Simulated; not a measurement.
Subject: the energy of one form of Nb over another. The value is E(A) − E(B), in meV per atom.

A: Nb (fcc, Fm-3m), 1 atom in the cell, strained: lattice held at the given values; this is a cell whose start was taken from, or built on, an entry of a structure database, and that this text hasn't matched to a measured one; spin state with PBE: run without spin, k-point mesh 11×11×11 on the run's own vectors.
```
CELL_PARAMETERS angstrom
      3.14837     0.00000     0.00000
      1.57419     2.72657     0.00000
      1.57419     0.90886     2.57063
ATOMIC_POSITIONS crystal
  Nb 0.00000 0.00000 0.00000
```

B: Nb (bcc, Im-3m), 1 atom in the cell; spin state with PBE: run without spin, k-point mesh 26×26×26 on the run's own vectors.
```yaml
crystal:
  lattice:
    - [-1.65577, 1.65577, 1.65577]
    - [1.65577, -1.65577, 1.65577]
    - [1.65577, 1.65577, -1.65577]
  atoms:
    - { symbol: Nb, position: [0.00000, 0.00000, 0.00000] }
```

Plane-wave PAW calculations with the program, its default PAW set, cutoff 420 eV, 500 eV for r2SCAN. The structures are at rest with PBE, within the held lattices; other levels are single points on them. Neutral cells; Fermi-Dirac smearing of at most 0.10 eV in the solids, energies taken to zero width. The lattices are those relaxed with PBE or held as stated, so at other levels the solids can be strained, which adds to the spread. A dispersion term (D3(BJ), or D4 for r2SCAN) was computed beside these levels and is taken off wherever the name lacks it. The PAW files were made for PBE and serve at the other functionals too. Space groups of crystals are read within 0.01 Å. No zero-point or thermal terms. No phonons were computed, so the higher form may be unstable once its symmetry is let go.

### Question
Estimate the value that PBE returns for this input.

### Answer
560 meV/atom for A less B, so Nb (bcc, Im-3m) (B) lies lower.

### Question
What do the other levels give, and how wide is the spread?

### Answer
| Method | value (meV/atom) | less PBE |
|---|---|---|
| r2SCAN | 583 | 23 |

The levels shown span 23 meV/atom, from PBE (560) to r2SCAN (583).
